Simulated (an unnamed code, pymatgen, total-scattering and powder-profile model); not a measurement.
## Which form of CaAl2Pb2?

The pattern is calculated, not measured: kinematic powder X-ray diffraction, neutral independent atoms without anomalous dispersion, Lorentz-polarisation factor of an unpolarised beam without monochromator (pymatgen; no thermal factor).

Reference patterns for Co Kα (mean) X-rays, λ = 1.79026 Å (the strongest 22 lines at most, each phase's strongest in the range = 100):

A. CaAl2Pb2: I4/mmm, a = 4.208 Å, c = 15.458 Å, 10 atoms in the cell, 6.17 g/cm³.

d 4.060 Å (100, 101), d 3.864 Å (29, 004), d 3.259 Å (67, 103), d 2.975 Å (53, 110), d 2.777 Å (12, 112), d 2.576 Å (2.5, 006), d 2.491 Å (67, 105), d 2.357 Å (60, 114), d 2.104 Å (32, 200), d 1.955 Å (2.6, 107), d 1.932 Å (10, 008), d 1.868 Å (25, 211), d 1.848 Å (16, 204), d 1.768 Å (22, 213), d 1.629 Å (2.6, 206), d 1.621 Å (14, 118), d 1.607 Å (35, 215), d 1.590 Å (13, 109)

B. CaAl2Pb2: P-3m1, a = 4.601 Å, c = 7.671 Å, 5 atoms in the cell, 6.00 g/cm³.

```csv
2θ (°),d (Å),I,hkl
25.97,3.9842,22.5,100
26.99,3.8353,25.0,002
29.33,3.5357,100.0,011
37.80,2.7631,32.8,012
45.80,2.3003,37.8,110
49.16,2.1519,37.2,103
53.40,1.9921,3.5,200
53.97,1.9727,25.0,112
55.32,1.9281,18.7,201
55.65,1.9176,4.4,004
60.84,1.7679,8.5,202
62.40,1.7279,2.7,014
69.45,1.5714,13.9,203
```

All phases are invented structures, not known compounds.

Simulated profile: kinematic lines, pseudo-Voigt shape with a Gaussian part from the instrument and a Lorentzian part 0.9λ/(D cos θ) + 4ε tan θ from the sample; no absorption or asymmetry.

The scan: Cu Kα1+Kα2 X-rays, λ = 1.5406 Å (Kα1); 5° to 55° in steps of 0.02°; instrument width H² = U tan²θ + V tan θ + W with U = 0.0274, V = -0.0031, W = 0.00548 deg²; strongest peak 10000 counts, Poisson noise, background 1 % of it at low angle. Picked peaks:

```
2θ (°)  height
11.449     2.1
21.887   100.0
23.010    27.8
27.355    60.5
30.022    45.7
32.224     9.7
34.800     2.3
36.029    52.1
38.148    45.8
42.962    22.7
46.399     1.9
46.989     6.6
48.711    15.9
49.279    10.5
51.681    14.4
```

Each line has a Kα2 partner, which isn't picked apart here.

**Question.** Which of the listed phases is the sample?

A (CaAl2Pb2, I4/mmm): its lines 101 (d = 4.060 Å) at 21.89°, 103 (d = 3.259 Å) at 27.36°, 105 (d = 2.491 Å) at 36.03° and 114 (d = 2.357 Å) at 38.15° stand free of the others.

The sample is form A alone (crystallites of 200 nm).

Measured cost of this study's runs, whether or not they are used above (CaAl2Pb2), all on 4 threads of Arm Neoverse V2, shared host:

| program | run | level | atoms | k-mesh | cutoff | runs | wall time |
| --- | --- | --- | --- | --- | --- | --- | --- |
| pymatgen | X-ray powder pattern | – | – | – | – | 2 | 1.2 s each |
| unnamed code | cell relaxation | PBE | 5 | 8×8×8 | 420 eV | 1 | 32 s |
| unnamed code | cell relaxation | PBE | 5 | 7×7×4 | 420 eV | 1 | 10 s |

[Logs are printed without paths, hosts, clocks, repeated set-up lines and the standing remarks that a program may print on its own settings, such as how far it seeks lower states.]

[A formula made up here can match a known compound.]
